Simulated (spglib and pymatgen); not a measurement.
CsTlBr4: a form to analyse

Space group P2₁2₁2₁ (No. 19); a = 6.8432 Å, b = 7.7070 Å, c = 17.9398 Å, α = 90.00°, β = 90.00°, γ = 90.00°

```
atom  site  symmetry       x       y       z
----  ----  --------  ------  ------  ------
Cs      4a         1  0.0881  0.5339  0.3684
Tl      4a         1  0.4179  0.4635  0.1308
Br      4a         1  0.4264  0.1946  0.4544
Br      4a         1  0.4149  0.1763  0.0529
Br      4a         1  0.0803  0.1002  0.7415
Br      4a         1  0.0498  0.5302  0.1586
```

With the formal charges Cs +1, Tl +3, Br -1, give the electrostatic site potentials and the Ewald energy per formula unit.

Ewald energy -51.09 eV per CsTlBr4 (-4929 kJ/mol). Potentials: Cs (4a) -6.97 V, Tl (4a) -20.54 V, Br (4a at 0.426, 0.195, 0.454) 7.30 V, Br (4a at 0.415, 0.176, 0.053) 8.27 V, Br (4a at 0.080, 0.100, 0.741) 9.35 V, Br (4a at 0.050, 0.530, 0.159) 8.66 V (zero of potential: the cell average). This is the point-charge term alone, without repulsion, polarisation or covalency.

Coordinates from mp-573702 of the Materials Project (computed, not measured). (spglib and pymatgen; tolerance 0.01 Å.)
